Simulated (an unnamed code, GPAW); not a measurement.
# In2O (model structure): optical spectrum from first principles, part 2 of 3

Aim: the dielectric function of In2O (model structure), and the optical constants that follow from it. The structure is a model built here, which may or may not match a known phase. It was built so: All S replaced by O and Tl replaced by In in the P-3m1 structure of Tl2S. The cell is first relaxed with the unnamed code.

GPAW 26.7.0; DFT, LDA, plane-wave PAW (GPAW data sets), scalar-relativistic, RPA, optical limit.

So far: The structure; Relaxation.

**3. Ground state**

First the ground state: is it a metal or has it a gap?

This step: DFT, LDA, plane-wave PAW (GPAW data sets), scalar-relativistic, ground state (GPAW 26.7.0).

gs.py reads:

```python
from ase import Atoms
from ase.dft.bandgap import bandgap
from gpaw import GPAW, PW, FermiDirac

atoms = Atoms(['In', 'In', 'O'],
              cell=[[3.169194340017, 0.000000000000, 0.000000000000],
                    [-1.584597170009, 2.744602807985, 0.000000000000],
                    [0.000000000000, 0.000000000000, 6.427076311000]],
              scaled_positions=[[0.666666666667, 0.333333333333, 0.239332892500],
                                [0.333333333333, 0.666666666667, 0.760667107500],
                                [0.000000000000, 1.000000000000, 0.000000000000]],
              pbc=[True, True, True])
atoms.calc = GPAW(mode=PW(400), xc='LDA', kpts={'size': (8, 8, 4), 'gamma': True},
                  occupations=FermiDirac(0.05), maxiter=150, txt='gs.txt')
print('energy (eV)', atoms.get_potential_energy())
print('Fermi level (eV)', atoms.calc.get_fermi_level())
print('valence electrons', atoms.calc.get_number_of_electrons())
print('gap (eV)', bandgap(atoms.calc, output=None)[0])
print('direct gap (eV)', bandgap(atoms.calc, direct=True, output=None)[0])
atoms.calc.write('gs.gpw')
```

Started as:

```sh
$ OMP_NUM_THREADS=1 python gs.py
```

Numbers of over 12 decimals in the logs are rounded to 6 here.

What it wrote:

```text
__  _  _
 | _ |_)|_||  |
 |__||  | ||/\| - 26.7.0

Versions:
  Python: 3.12.14
  ASE:    3.29.0
  Numpy:  2.5.5
  Scipy:  1.18.1
  Libxc:  7.0.0

Input parameters:
  mode=PW(ecut=400.0),
  kpts=MonkhorstPack(size=(8, 8, 4), gamma=True),
  maxiter=150,
  occupations=Occupations(name='fermi-dirac', width=0.05, fixmagmom=False),
  xc=XC(name='LDA')

Diagonalizing LCAO Hamiltonian
Converting LCAO to pw mode

            In

               In
         O

Atoms  # Å, Bohr magnetons
|   | symbol |         x |        y |        z |    initial magnetic moments |
| 0 |     In |  1.584597 | 0.914868 | 1.538211 | ( 0.0000,  0.0000,  0.0000) |
| 1 |     In | -0.000000 | 1.829735 | 4.888866 | ( 0.0000,  0.0000,  0.0000) |
| 2 |      O | -1.584597 | 2.744603 | 0.000000 | ( 0.0000,  0.0000,  0.0000) |

Unit cell  # Å
| periodic |         x |        y |        z |  lengths |     angles |
|      yes |  3.169194 | 0.000000 | 0.000000 | 3.169194 |  90.000000 |
|      yes | -1.584597 | 2.744603 | 0.000000 | 3.169194 |  90.000000 |
|      yes |  0.000000 | 0.000000 | 6.427076 | 6.427076 | 120.000000 |

Number of symmetries: 12
Symmetry operations  # r_c * U_cc + t_c -> r_c
|    | kind |            matrix            |
|  0 |  σ   |  1, 1, 0,  0,-1, 0,  0, 0, 1 |
|  1 |  S6  |  1, 1, 0, -1, 0, 0,  0, 0,-1 |
|  2 |  E   |  1, 0, 0,  0, 1, 0,  0, 0, 1 |
|  3 |  C2  |  1, 0, 0, -1,-1, 0,  0, 0,-1 |
|  4 |  C2  |  0, 1, 0,  1, 0, 0,  0, 0,-1 |
|  5 |  C3  |  0, 1, 0, -1,-1, 0,  0, 0, 1 |
|  6 |  S6  |  0,-1, 0,  1, 1, 0,  0, 0,-1 |
|  7 |  σ   |  0,-1, 0, -1, 0, 0,  0, 0, 1 |
|  8 |  σ   | -1, 0, 0,  1, 1, 0,  0, 0, 1 |
|  9 |  i   | -1, 0, 0,  0,-1, 0,  0, 0,-1 |
| 10 |  C3  | -1,-1, 0,  1, 0, 0,  0, 0, 1 |
| 11 |  C2  | -1,-1, 0,  0, 1, 0,  0, 0,-1 |

BZ-sampling:
  Number of BZ points: 256
  Number of IBZ points: 35

  Monkhorst-Pack size: [8, 8, 4]
  Monkhorst-Pack shift: [0.0625, 0.0625, 0.125]

K-points  # in reciprocal-cell coordinates
|     |                                coordinates |     weight |
|   0 | (  0.00000000,   0.00000000,   0.00000000) | 0.00390625 |
|   1 | (  0.00000000,   0.00000000,   0.25000000) | 0.00781250 |
|   2 | (  0.00000000,   0.00000000,   0.50000000) | 0.00390625 |
|   3 | (  0.12500000,   0.00000000,  -0.25000000) | 0.02343750 |
|   4 | (  0.12500000,   0.00000000,   0.00000000) | 0.02343750 |
|   5 | (  0.12500000,   0.00000000,   0.25000000) | 0.02343750 |
|   6 | (  0.12500000,   0.00000000,   0.50000000) | 0.02343750 |
|   7 | (  0.25000000,  -0.12500000,   0.00000000) | 0.02343750 |
|   8 | (  0.25000000,  -0.12500000,   0.25000000) | 0.04687500 |
|   9 | (  0.25000000,  -0.12500000,   0.50000000) | 0.02343750 |
| ... |                                            |            |
|  34 | (  0.50000000,   0.50000000,   0.50000000) | 0.01171875 |

Plane wave coefficients: 1038
Cutoff: 400.0 eV

Spin-components: 1 (collinear spins)
Bands:           22
Projectors:      17
Spin-degeneracy: 2
Datatype:        complex128

Parallelization:
  kpt:    1
  domain: 1
  band:   1

Density:
  Valence electrons: 32.0
  Components: 1
  Grid points: [15 15 30]
  Charge: 0.0  # |e|

Potential:
  Grid points: [15 15 30]

species:
  In:
    name:    Indium
    id:
    Z:       49.0
    valence: 13
    core:    36
    charge:  0.0  # [|e|]
    compensation charges:
      type: gauss
      rc: 0.36  # [Å]
      lmax: 2
    cutoffs:
      filter: 2.09  # [Å]
      core: 2.48  # [Å]
    projectors
    | kind |    occ | energy [eV] | rcut [Å] |
    |   5s |  2.000 |      -8.474 |    1.185 |
    |   5p |  1.000 |      -2.700 |    1.244 |
    |   4d | 10.000 |     -18.723 |    1.148 |
    |    s |        |      18.738 |    1.185 |
    |    p |        |      24.512 |    1.244 |
    |    d |        |       8.489 |    1.148 |

    Using partial waves for In as LCAO basis

  O:
    name:    Oxygen
    id:
    Z:       8.0
    valence: 6
    core:    2
    charge:  0.0  # [|e|]
    compensation charges:
      type: gauss
      rc: 0.21  # [Å]
      lmax: 2
    cutoffs:
      filter: 1.17  # [Å]
      core: 0.83  # [Å]
    projectors
    | kind |    occ | energy [eV] | rcut [Å] |
    |   2s |  2.000 |     -23.752 |    0.688 |
    |   2p |  4.000 |      -9.195 |    0.598 |
    |    s |        |       3.459 |    0.688 |
    |    p |        |      18.016 |    0.598 |
    |    d |        |       0.000 |    0.619 |

    Using partial waves for O as LCAO basis

Reference energy: -321696.488912  # eV

eigensolver:
  PPCG
  Converge bands: occupied
  niter=2

density mixing:
  MSR1-Mixer
  Pratt-step length: 0.05
  Maximum mixing coefficient: 0.75
  Old densities: 10
  SVD Regularization: 0.005
  Good broyden scale: 1.0
  Trust region scale: 1.0
  Backstep threshold: 4.0
  History deletion threshold: 6.0
  Fourier metric: weight=20.0, sigma=0.015

occupation numbers:
  Fermi-Dirac:
    width: 0.0500  # eV

poisson solver:
  ecut: 3200.0  # eV

xc functional:
  name: None

convergence criteria:
- Maximum [total energy] change in last 3 cyles: 0.0005 eV / valence electron
- Maximum integral of absolute [dens]ity change: 0.0001 electrons / valence electron
- Maximum integral of absolute [eigenst]ate change: 4e-08 eV^2 / valence electron
maximum number of iterations: 150

SCF iterations
|iter     |      energy | eigst |  dens |
|iter:   1||  -13.895867 | -0.41 |       |
|iter:   2||  -13.521911 | -1.88 | -1.25 |
|iter:   3||  -12.764076 | -1.49 | -1.31 |
|iter:   4||  -12.724515 | -2.81 | -1.66 |
|iter:   5||  -12.706622 | -3.28 | -1.91 |
|iter:   6||  -12.705153 | -3.91 | -2.49 |
|iter:   7||  -12.705166c| -5.42 | -3.17 |
|iter:   8||  -12.705165c| -6.29 | -3.70 |
|iter:   9||  -12.705165c| -7.58c| -4.63c|

Converged in 9 steps
Energy contributions relative to reference atoms: (reference = -321696.488912)

Energy contributions:
  Kinetic:          28.926295
  Coulomb:         -24.535056
  Zero:              0.433330
  External:          0.000000
  Xc:              -17.527669
  Entropy:          -0.004133
  Spinorbit:         0.000000
  ----------------------------
  Free energy:     -12.707232
  Extrapolated:    -12.705165

dipole moment: (-4.494598, -7.784872, -18.229948)  # |e|*Ang

Fermi level: 6.772
Eigenvalues  # (at kpt = [0.000, 0.000, 0.000])
| band index |      eig [eV] | occ [0-2] |
|          0 |       -12.216 |     2.000 |
|        ... |               |           |
|          8 |        -7.025 |     2.000 |
|          9 |        -6.987 |     2.000 |
|         10 |        -6.987 |     2.000 |
|         11 |        -1.092 |     2.000 |
|         12 |        -0.390 |     2.000 |
|         13 |         4.135 |     2.000 |
|         14 |         4.135 |     2.000 |
|         15 |         5.675 |     2.000 |
|         16 |         6.783 |     0.888 |
|         17 |        15.098 |     0.000 |
|         18 |        16.239 |     0.000 |
|         19 |        17.135 |     0.000 |
|         20 |        17.135 |     0.000 |
|         21 |        19.710 |     0.000 |

No gap
No difference between direct/indirect transitions

--- standard output ---
energy (eV) -12.705165
Fermi level (eV) 6.772233
valence electrons 32.0
gap (eV) 0.0
direct gap (eV) 0.0
```

This step gave:

- energy: -12.71 eV
- Fermi energy: 6.772 eV
- electrons: 32

There are states at the Fermi level within the smearing, so the occupations stay smeared and the carriers get a Drude term.

**4. Bands for the response**

At the fixed density, many empty bands are solved on the mesh of the response, since the spectrum sums over them.

This step: DFT, LDA, plane-wave PAW (GPAW data sets), scalar-relativistic, bands at fixed density (GPAW 26.7.0).

nscf.py reads:

```python
from ase.dft.bandgap import bandgap
from gpaw import GPAW, FermiDirac

calc = GPAW('gs.gpw').fixed_density(kpts={'size': (18, 18, 12), 'gamma': True}, nbands=50, convergence={'bands': 44},
                                    occupations=FermiDirac(0.05), txt='nscf.txt')
print('gap (eV)', bandgap(calc, output=None)[0])
print('direct gap (eV)', bandgap(calc, direct=True, output=None)[0])
print('top band over the Fermi level (eV)', min(calc.get_eigenvalues(kpt=k)[43] for k in range(len(calc.get_ibz_k_points()))) - calc.get_fermi_level())
calc.write('full.gpw', mode='all')
```

Started as:

```sh
$ OMP_NUM_THREADS=1 python nscf.py
```

What it wrote:

```text
Diagonalizing LCAO Hamiltonian
Converting LCAO to pw mode
convergence criteria:
- Maximum integral of absolute [eigenst]ate change: 4e-08 eV^2 / valence electron
maximum number of iterations: 150

SCF iterations
|iter     |      energy | eigst |  dens |
|iter:   1||             | +3.26 |       |
|iter:   2||             | +1.96 |       |
|iter:   3||             | +1.01 |       |
|iter:   4||             | -0.06 |       |
|iter:   5||             | -0.95 |       |
|iter:   6||             | -1.83 |       |
|iter:   7||             | -2.53 |       |
|iter:   8||             | -3.32 |       |
|iter:   9||             | -4.01 |       |
|iter:  10||             | -4.80 |       |
|iter:  11||             | -5.48 |       |
|iter:  12||             | -6.22 |       |
|iter:  13||             | -6.82 |       |
|iter:  14||             | -7.34 |       |
|iter:  15||             | -7.73c|       |
SCF steps: 15
  __  _  _
 | _ |_)|_||  |
 |__||  | ||/\| - 26.7.0

Versions:
  Python: 3.12.14
  ASE:    3.29.0
  Numpy:  2.5.5
  Scipy:  1.18.1
  Libxc:  7.0.0

Input parameters:
  mode=PW(ecut=400.0),
  convergence={'bands': 44},
  gpts=array([15, 15, 30]),
  kpts=MonkhorstPack(size=(18, 18, 12), gamma=True),
  maxiter=150,
  nbands=50,
  occupations=Occupations(name='fermi-dirac', width=0.05, fixmagmom=False),
  parallel={},
  xc=XC(name='LDA')

--- standard output ---
gap (eV) 0.0
direct gap (eV) 0.0
top band over the Fermi level (eV) 27.349748
```

(Continued in part 3 of 3.)

[Machine, clock and banner lines and Python warnings are left out of the logs.]

[Logs are printed without paths, hosts, clocks, repeated set-up lines and the standing remarks that a program may print on its own settings, such as how far it seeks lower states.]

[Hosts, paths, dates, database ids (printed as entryN), source tags and the programs' standing remarks are cut or masked in the printed files.]
